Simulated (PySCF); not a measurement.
Gas-phase reaction: 2 LiH = Li2 + 2 H

Computed with PySCF (xtb for GFN2) and rigid-rotor harmonic-oscillator thermochemistry at 1 bar. 'Table' is the NASA 1993 thermochemical table (part measured, part estimated). After a fit of one offset per element over all species, the range-separated, M06-2X, PBE0/def2-QZVP and CCSD(T)/def2-TZVPP enthalpies, where run, lie to one side of the table for Li2 (-29 kJ/mol): a fault of the table's entry, another state or a shared error of the levels is possible; this was not checked at source. † marks an energy on the PBE0/def2-TZVP geometry and frequencies; other levels use their own. MP2 and CCSD(T) freeze the core. 6-31G* has spherical d functions here. Open shells (unrestricted): H (multiplicity 2); the rest are closed-shell singlets. GFN2 has no spin-polarisation term. For Li the outer core is correlated in a valence basis, which is rough. MP2 isn't extrapolated to the basis-set limit. CCSD(T) isn't extrapolated to the basis-set limit. The table's entry may be an old estimate for LiH, Li2 (not checked at source).

| level | ΔH°(298 K), kJ |
|---|---|
| table | 370.6 |
| CCSD(T)/def2-SVP† | 330.1 |
| CCSD(T)/def2-TZVPP† | 361.3 |
| GFN2-xTB | … |
| HF/6-31G* | … |
| M06-2X/def2-TZVP† | 359.4 |
| MP2/def2-SVP† | 322.4 |
| PBE0/def2-TZVP | 343.6 |
| r2SCAN/def2-TZVP† | 370.9 |
| LDA/def2-TZVP† | 394.6 |
| ωB97M-V/def2-TZVP† | … |
| ωB97X-V/def2-TZVP† | … |

What belongs in the gaps?


- GFN2-xTB, ΔH°(298 K), kJ: 748.0
- HF/6-31G*, ΔH°(298 K), kJ: 248.8
- ωB97M-V/def2-TZVP†, ΔH°(298 K), kJ: 396.7
- ωB97X-V/def2-TZVP†, ΔH°(298 K), kJ: 377.6
